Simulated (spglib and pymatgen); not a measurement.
## TlF in Aem2

Space group Aem2 (No. 39); a = 6.316 Å, b = 5.416 Å, c = 5.475 Å, α = 90.00°, β = 90.00°, γ = 90.00°

| atom | site | symmetry | x | y | z |
|---|---|---|---|---|---|
| Tl | 4c | .m. | 0.2535 | 0.2500 | 0.2202 |
| F | 4c | .m. | 0.6474 | 0.2500 | 0.1978 |

The cell is strained by +3 % along [111]; perpendicular directions and fractional coordinates are kept.

Task: Give the symmetry of the changed crystal and its independent sites.

Result: Triclinic, point group 1 (order 1, from 4), Pearson symbol aP4. Sites in one of the equivalent settings:

Space group P1 (No. 1); a = 3.851 Å, b = 3.920 Å, c = 6.393 Å, α = 88.34°, β = 89.98°, γ = 89.37°

| atom | site | symmetry | x | y | z |
|---|---|---|---|---|---|
| Tl | 1a | 1 | 0.0298 | 0.5298 | 0.7465 |
| Tl | 1a | 1 | 0.5298 | 0.0298 | 0.2535 |
| F | 1a | 1 | 0.0522 | 0.5522 | 0.3526 |
| F | 1a | 1 | 0.5522 | 0.0522 | 0.6474 |

Coordinates from mp-558134 of the Materials Project (computed, not measured). Analysis: spglib and pymatgen, 0.01 Å.
